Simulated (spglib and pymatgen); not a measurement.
Space group Fm-3m (No. 225); a = 8.5254 Å, b = 8.5254 Å, c = 8.5254 Å, α = 90.00°, β = 90.00°, γ = 90.00°

```csv
atom,site,symmetry,x,y,z
Rb,8c,-43m,0.2500,0.2500,0.2500
Li,4b,m-3m,0.5000,0.5000,0.5000
As,4a,m-3m,0.0000,0.0000,0.0000
F,24e,4m.m,0.0000,0.0000,0.2449
```

Task: How many optical modes are there at Γ, of which symmetry, and which show in IR and Raman spectra?

Result: Point group m-3m, 10 atoms in the primitive cell, 30 modes. Γ = A1g + Eg + T1g + 2T2g + 5T1u + T2u. Acoustic: T1u. IR active: 4T1u. Raman active: A1g + Eg + 2T2g. Silent: T1g + T2u. (Labels as in phonopy's character tables, standard setting.)

Task: State what symmetry allows for the dielectric, piezoelectric and elastic tensors.

Result: Point group: m-3m
Centre of inversion: yes
Chiral (Sohncke) group: no
Spontaneous polarisation: forbidden
Dielectric tensor: 1 independent; non-zero ε11, ε22, ε33
Piezoelectric tensor: all zero
Elastic tensor: 3 independent; non-zero C11, C12, C13, C22, C23, C33, C44, C55, C66

(Cartesian frame: a along x, b in the xy plane; Voigt indices.)

Coordinates from mp-1113748 of the Materials Project (computed, not measured). Analysis: spglib and pymatgen, 0.01 Å.
